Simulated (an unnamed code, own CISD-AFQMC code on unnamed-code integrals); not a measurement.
C2H2O, SMILES `C1=CO1` (charge 0, multiplicity 1).

Cartesian coordinates (Å):
```xyz
5

C      0.6265    -0.1015     0.1114
C     -0.6298    -0.1350     0.1951
O      0.0145     1.0425     0.8588
H      1.6364    -0.3593    -0.1291
H     -1.6476    -0.4467     0.0895
```
Charge 0, multiplicity 1.

Frozen-core energies in cc-pVDZ from the unnamed code at a geometry from B3LYP-D3(BJ)/def2-TZVP; the HF reference has <S^2> = 0.00 (restricted, and unstable towards unrestricted orbitals) and the T1 diagnostic is 0.013.

```tsv
level	energy (Ha)
HF	-151.59423
MP2	-152.03790
CCSD	-152.05614
CCSD(T)	-152.07368
```

Q: Estimate the energies of CCSDT, phaseless AFQMC, CISD trial (own CISD-AFQMC code on the unnamed code integrals; ±0.40 mHa) and CCSDT(Q), and give each level's difference from CCSDT(Q).

A: 
```json
[
 {"level": "MP2", "energy (Ha)": "-152.03790", "difference from CCSDT(Q) (mHa)": "38.14"},
 {"level": "CCSD", "energy (Ha)": "-152.05614", "difference from CCSDT(Q) (mHa)": "19.89"},
 {"level": "CCSD(T)", "energy (Ha)": "-152.07368", "difference from CCSDT(Q) (mHa)": "2.36"},
 {"level": "CCSDT", "energy (Ha)": "-152.07413", "difference from CCSDT(Q) (mHa)": "1.90"},
 {"level": "phaseless AFQMC, CISD trial (own CISD-AFQMC code on the unnamed code integrals; ±0.40 mHa)", "energy (Ha)": "-152.07452", "difference from CCSDT(Q) (mHa)": "1.52"},
 {"level": "CCSDT(Q)", "energy (Ha)": "-152.07604", "difference from CCSDT(Q) (mHa)": "0.00"}
]
```
